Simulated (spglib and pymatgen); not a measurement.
**K2Mn2O3 in P2₁/c**

```cif
data_K4Mn4O6
_chemical_formula_sum 'K4 Mn4 O6'
_space_group_name_H-M_alt 'P21/c'
_space_group_IT_number 14
_space_group_name_Hall '-P 2ybc'
_cell_length_a 6.01392
_cell_length_b 6.41404
_cell_length_c 6.44449
_cell_angle_alpha 90.000
_cell_angle_beta 114.969
_cell_angle_gamma 90.000
loop_
_atom_site_label
_atom_site_type_symbol
_atom_site_symmetry_multiplicity
_atom_site_Wyckoff_symbol
_atom_site_fract_x
_atom_site_fract_y
_atom_site_fract_z
_atom_site_occupancy
K1 K 4 e 0.81707 0.36173 0.07176 1
Mn1 Mn 4 e 0.33214 0.11847 0.07257 1
O1 O 2 a 0.00000 0.00000 0.00000 1
O2 O 4 e 0.41308 0.37076 0.28718 1
```

**Question.** Do the factor-group analysis of the Γ-point phonons.

**Answer.** Point group 2/m, 14 atoms in the primitive cell, 42 modes. Γ = 9Ag + 9Bg + 12Au + 12Bu. Acoustic: Au + 2Bu. IR active: 11Au + 10Bu. Raman active: 9Ag + 9Bg. Silent: none. (Labels as in phonopy's character tables, standard setting.)

Structure: Materials Project mp-19148, relaxed with DFT. (spglib and pymatgen; tolerance 0.01 Å.)
